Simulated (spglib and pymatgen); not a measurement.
V3Ge structure problem

Space group Pm-3n (No. 223); a = b = c = 4.7402 Å, α = β = γ = 90.00°

| atom | site | symmetry | x | y | z |
|---|---|---|---|---|---|
| V | 6c | -4m.2 | 0.0000 | 0.5000 | 0.2500 |
| Ge | 2a | m-3. | 0.0000 | 0.0000 | 0.0000 |

### Question
Which lines does a powder of this crystal give with Cu Kα radiation (λ = 1.54184 Å)?

### Answer
Simulated powder pattern, Cu Kα, λ = 1.54184 Å (kinematic, ideal powder, no thermal factors, no anomalous dispersion; the 30 strongest lines at most, above 1 %, up to 2θ = 90°):

```tsv
2θ (°)	I/Imax (%)	hkl
26.59	9.0	(110)
37.96	47	(200)
42.65	84	(210)
46.95	100	(211)
54.77	1.6	(220)
61.90	2.3	(310)
68.58	2.7	(222)
71.80	15	(320)
74.97	46	(321)
81.16	14	(400)
87.26	1.5	(411)+(330)
```

Coordinates from mp-1221 of the Materials Project (computed, not measured). By spglib and pymatgen, symprec 0.01 Å.
